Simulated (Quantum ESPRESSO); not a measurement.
```
CELL_PARAMETERS angstrom
      0.00000     6.56805     6.56805
      6.56805     0.00000     6.56805
      6.56805     6.56805     0.00000
ATOMIC_POSITIONS crystal
  Cs 0.75000 0.75000 0.75000
  Cs 0.25000 0.25000 0.25000
  Cs 0.50000 0.50000 0.50000
  In 0.00000 0.00000 0.00000
  I  0.77579 0.22421 0.22421
  I  0.22421 0.77579 0.77579
  I  0.22421 0.77579 0.22421
  I  0.77579 0.22421 0.77579
  I  0.22421 0.22421 0.77579
  I  0.77579 0.77579 0.22421
```
The cell comes from the Materials Project (a computed structure). It is Cs3InI6 in Fm-3m; whether this form has been observed was not checked. Stability against distortions was not tested.

A lattice sum over point charges, one formal value an element (Cs +1, In +3, I -1), with no Sternheimer factor, costs far less than a self-consistent run. Taken along the main axis of each site's self-consistent tensor, it gives:

```
site                         V along that axis, point charges (a.u.)
---------------------------  ---------------------------------------
I (atoms 5, 6, 7, 8, 9, 10)                                    0.030
```

Q: How do the values of a PBE PAW density (pw.x of a modified build of Quantum ESPRESSO, JTH datasets) with the all-electron reconstruction of Petrilli and co-workers compare?

A: 
```csv
site,"Vzz, PAW (a.u.)",PAW over point charges
I,4.011,140
```
  Cores are frozen. I had no test against all-electron runs. Spin–orbit coupling is left out, a limit on I.
